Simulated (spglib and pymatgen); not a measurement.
```yaml
crystal:
  lattice:
    - [5.62981, 0.00000, 0.00000]
    - [-2.81490, 4.87556, 0.00000]
    - [0.00000, 0.00000, 3.03951]
  atoms:
    - { symbol: La, position: [0.00000, 0.00000, 0.00000] }
    - { symbol: B, position: [0.66667, 0.33333, 0.00000] }
    - { symbol: B, position: [0.33333, 0.66667, 0.00000] }
    - { symbol: Ir, position: [0.50000, 0.50000, 0.50000] }
    - { symbol: Ir, position: [0.00000, 0.50000, 0.50000] }
    - { symbol: Ir, position: [0.50000, 0.00000, 0.50000] }
```

Q: Determine the space group and list the independent atoms.

A: Hexagonal, point group 6/mmm, Pearson symbol hP6; the primitive cell holds 6 atoms. Sites, in one of the equivalent choices of origin:

Space group P6/mmm (No. 191); a = b = 5.630 Å, c = 3.040 Å, α = β = 90.00°, γ = 120.00°

```tsv
atom	site	symmetry	x	y	z
La	1a	6/mmm	0.0000	0.0000	0.0000
B	2c	-6m2	0.3333	0.6667	0.0000
Ir	3g	mmm	0.5000	0.5000	0.5000
```

Structure: Materials Project mp-10112, relaxed with DFT. (spglib and pymatgen; tolerance 0.01 Å.)
